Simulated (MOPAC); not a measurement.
Input file for MOPAC: AM1 on CH3GeNO (SMILES O=C=[N][GeH3]), a point of a torsion scan.

```
AM1 1SCF PRECISE CHARGE=0 THREADS=1
CH3GeNO

O      3.04121068 1    -0.07749459 1     0.09946594 1
C      1.88651081 1    -0.05133600 1     0.06051304 1
N      0.70010359 1    -0.03228422 1     0.01322978 1
Ge    -1.07965225 1     0.05185958 1    -0.00458202 1
H     -1.45826956 1     0.41141257 1    -1.40264404 1
H     -1.46034581 1     1.10469840 1     0.98295254 1
H     -1.55749518 1    -1.30584587 1     0.38975237 1
```

It printed:

```
*******************************************************************************
 **                                                                           **
 **                              MOPAC v23.2.5                                **
 **                                                                           **
 *******************************************************************************
 ** MOPAC's Digital Object Identifier: https://doi.org/10.5281/zenodo.6511958 **
 **                                                                           **
 ** Please cite the open-source release paper for use of this MOPAC version:  **
 ** J. E. Moussa and J. J. P. Stewart (2026)                                  **
 ** MOPAC: An open-source semiempirical molecular orbital program             **
 ** J. Open Source Softw., 11(119), 8025, https://doi.org/10.21105/joss.08025 **
 *******************************************************************************

                              AM1 CALCULATION RESULTS

 *******************************************************************************
 *  AM1        - The AM1 Hamiltonian to be used
 *
 *
 *
 *                 CHARGE ON SYSTEM = 0
 *
 *
 *
 *  PRECISE    - TIGHTER CRITERIA TO BE USED
 *  1SCF       - DO 1 SCF AND THEN STOP
 *  THREADS=1  - MULTI-THREADING NOT USED
 *  T=         - A TIME OF 172800.0 SECONDS REQUESTED
 *  DUMP=N     - RESTART FILE WRITTEN EVERY 7200.0 SECONDS REQUESTED
 *******************************************************************************
AM1 1SCF PRECISE CHARGE=0 THREADS=1
 CH3GeNO

   ATOM   CHEMICAL          X               Y               Z
  NUMBER   SYMBOL      (ANGSTROMS)     (ANGSTROMS)     (ANGSTROMS)

     1       O          3.04121068  *  -0.07749459  *   0.09946594  *
     2       C          1.88651081  *  -0.05133600  *   0.06051304  *
     3       N          0.70010359  *  -0.03228422  *   0.01322978  *
     4      Ge         -1.07965225  *   0.05185958  *  -0.00458202  *
     5       H         -1.45826956  *   0.41141257  *  -1.40264404  *
     6       H         -1.46034581  *   1.10469840  *   0.98295254  *
     7       H         -1.55749518  *  -1.30584587  *   0.38975237  *



          CARTESIAN COORDINATES

    NO.       ATOM           X           Y           Z

     1         O          3.0412     -0.0775      0.0995
     2         C          1.8865     -0.0513      0.0605
     3         N          0.7001     -0.0323      0.0132
     4        Ge         -1.0797      0.0519     -0.0046
     5         H         -1.4583      0.4114     -1.4026
     6         H         -1.4603      1.1047      0.9830
     7         H         -1.5575     -1.3058      0.3898

  H: (AM1): M.J.S. DEWAR ET AL, J. AM. CHEM. SOC. 107 3902-3909 (1985)
  C: (AM1): M.J.S. DEWAR ET AL, J. AM. CHEM. SOC. 107 3902-3909 (1985)
  N: (AM1): M.J.S. DEWAR ET AL, J. AM. CHEM. SOC. 107 3902-3909 (1985)
  O: (AM1): M.J.S. DEWAR ET AL, J. AM. CHEM. SOC. 107 3902-3909 (1985)
 Ge: (AM1): M.J.S.Dewar and C.Jie, Organometallics, 8, 1544, (1989)

           Empirical Formula: C H3 N O Ge  =     7 atoms



      MOLECULAR POINT GROUP   :   C3v


      RHF CALCULATION, NO. OF DOUBLY OCCUPIED LEVELS = 11


 -------------------------------------------------------------------------------
 AM1 1SCF PRECISE CHARGE=0 THREADS=1
 CH3GeNO



     1SCF WAS SPECIFIED, SO BFGS WAS NOT USED
     SCF FIELD WAS ACHIEVED


                              AM1 CALCULATION
                                                       MOPAC v23.2.5 Linux




          FINAL HEAT OF FORMATION =          3.19644 KCAL/MOL =      13.37391 KJ/MOL


          COSMO AREA              =        114.49 SQUARE ANGSTROMS
          COSMO VOLUME            =         99.52 CUBIC ANGSTROMS

          IONIZATION POTENTIAL    =         10.552017 EV
          HOMO LUMO ENERGIES (EV) =        -10.552  0.286
          NO. OF FILLED LEVELS    =         11
          MOLECULAR WEIGHT        =        117.6308         POINT GROUP:  C3v

          MOLECULAR DIMENSIONS (Angstroms)

            Atom       Atom       Distance
            H     7    O     1     4.76877
            H     5    H     6     2.48410
            H     5    O     1     2.04682


          SCF CALCULATIONS        =          1





   ATOM   CHEMICAL          X               Y               Z
  NUMBER   SYMBOL      (ANGSTROMS)     (ANGSTROMS)     (ANGSTROMS)

     1       O          3.04121068  *  -0.07749459  *   0.09946594  *
     2       C          1.88651081  *  -0.05133600  *   0.06051304  *
     3       N          0.70010359  *  -0.03228422  *   0.01322978  *
     4      Ge         -1.07965225  *   0.05185958  *  -0.00458202  *
     5       H         -1.45826956  *   0.41141257  *  -1.40264404  *
     6       H         -1.46034581  *   1.10469840  *   0.98295254  *
     7       H         -1.55749518  *  -1.30584587  *   0.38975237  *

                             CARTESIAN COORDINATES

   1    O        3.041210680    -0.077494590     0.099465940
   2    C        1.886510810    -0.051336000     0.060513040
   3    N        0.700103590    -0.032284220     0.013229780
   4   Ge       -1.079652250     0.051859580    -0.004582020
   5    H       -1.458269560     0.411412570    -1.402644040
   6    H       -1.460345810     1.104698400     0.982952540
   7    H       -1.557495180    -1.305845870     0.389752370


           Empirical Formula: C H3 N O Ge  =     7 atoms



      MOLECULAR POINT GROUP   :   C3v


                  EIGENVALUES
 -40.49495 -35.57563 -20.92709 -17.38418 -16.86495 -16.86279 -15.22745 -12.52144
 -12.51862 -10.55654 -10.55202   0.28586   0.78354   0.78931   1.75095   2.52333
   2.52377   4.55757   7.72339


              NET ATOMIC CHARGES AND DIPOLE CONTRIBUTIONS

  ATOM NO.   TYPE          CHARGE      No. of ELECS.   s-Pop       p-Pop
    1          O          -0.246162        6.2462     1.89634     4.34982
    2          C           0.379043        3.6210     1.17429     2.44667
    3          N          -0.694942        5.6949     1.55830     4.13664
    4         Ge           1.211417        2.7886     0.85007     1.93851
    5          H          -0.216159        1.2162     1.21616
    6          H          -0.217045        1.2170     1.21704
    7          H          -0.216153        1.2162     1.21615
 DIPOLE           X         Y         Z       TOTAL
 POINT-CHG.    -4.127     0.185    -0.051     4.131
 HYBRID         0.843    -0.025     0.022     0.844
 SUM           -3.283     0.159    -0.029     3.287


          ATOMIC ORBITAL ELECTRON POPULATIONS

     Atom    s        px        py        pz
    1  O   1.89634   1.05951   1.64535   1.64496
    2  C   1.17429   0.84840   0.79923   0.79904
    3  N   1.55830   1.06444   1.53637   1.53584
    4 Ge   0.85007   0.44913   0.74432   0.74506
    5  H   1.21616
    6  H   1.21704
    7  H   1.21615

 **********************
 *                    *
 * JOB ENDED NORMALLY *
 *                    *
 **********************




 == MOPAC DONE ==
```

The run finished.

Cost: around 0.010 core-seconds (rough).
